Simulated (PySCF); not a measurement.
Gas-phase reaction: 2 SnS + 5 H2 = 2 SnH4 + 2 SH

Method: PySCF energies plus ideal-gas RRHO corrections (1 bar). † marks an energy on the PBE0/def2-TZVP geometry and frequencies; other levels use their own. MP2 freezes the core. Open shells (unrestricted): SH (multiplicity 2, electronic degeneracy 4); the rest are closed-shell singlets. Spin-orbit splitting is ignored; it lowers the true energy and changes the entropy of SH. B3LYP is the form with VWN-RPA correlation. Sn: scalar-relativistic def2 core potential, no spin-orbit coupling. MP2 isn't extrapolated to the basis-set limit; its ΔH°(298 K) is 324.9 kJ in def2-SVP and 403.8 kJ in def2-TZVPP. The harmonic model lacks anharmonicity and excited electronic states, which grow with temperature; levels with a mode under 35 cm⁻¹ are left out.

ΔH° and ΔS° at 298 K: B3LYP/def2-TZVP† 376 kJ, -286 J/K; BLYP/def2-TZVP† 443 kJ, -286 J/K; HF/def2-TZVP† 151 kJ, -286 J/K; MP2/def2-SVP† 325 kJ, -286 J/K; PBE/def2-SVP 357 kJ, -287 J/K; PBE0/def2-QZVP† 316 kJ, -286 J/K.

Q: With the heat capacities included, give log10 K (1 bar) at 600, 1000, 1400, 1600, 1800 K from B3LYP/def2-TZVP†, BLYP/def2-TZVP†, HF/def2-TZVP†, MP2/def2-SVP†, PBE/def2-SVP, PBE0/def2-QZVP†.

A: 
| T (K) | B3LYP/def2-TZVP† | BLYP/def2-TZVP† | HF/def2-TZVP† | MP2/def2-SVP† | PBE/def2-SVP | PBE0/def2-QZVP† |
|---|---|---|---|---|---|---|
| 600 | -48.1 | -53.9 | -28.5 | -43.7 | -46.5 | -42.9 |
| 1000 | -35.4 | -38.8 | -23.6 | -32.7 | -34.4 | -32.2 |
| 1400 | -29.8 | -32.3 | -21.4 | -27.9 | -29.1 | -27.6 |
| 1600 | -28.0 | -30.2 | -20.7 | -26.4 | -27.4 | -26.1 |
| 1800 | -26.6 | -28.5 | -20.1 | -25.1 | -26.0 | -24.9 |
